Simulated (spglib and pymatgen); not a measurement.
```
Sm2Ga3Cu
1.0
    3.78098     0.00000     0.00000
    0.00000     4.35469     0.00000
    0.00000     0.00000     7.55013
Sm Ga Cu
2 3 1
Direct
  0.00000   0.50000   0.00363
  0.00000   0.00000   0.49700
  0.50000   0.00000   0.83596
  0.50000   0.00000   0.17491
  0.50000   0.50000   0.65774
  0.50000   0.50000   0.33077
```

Compute the reciprocal basis b1, b2, b3 (a_i·b_j = 2π δ_ij).

rows in 1/Å:
```
1.6618  0.0000  0.0000
0.0000  1.4429  0.0000
0.0000  0.0000  0.8322
```

Zone volume 1.995 Å⁻³.

Reduce the Γ-centred 6×6×4 Monkhorst–Pack mesh by symmetry and time reversal: how many points are left?

48 of 144.

The structure is the DFT-relaxed one (GGA, GGA+U or r2SCAN) of Materials Project entry mp-1219137. (spglib and pymatgen; tolerance 0.01 Å.)
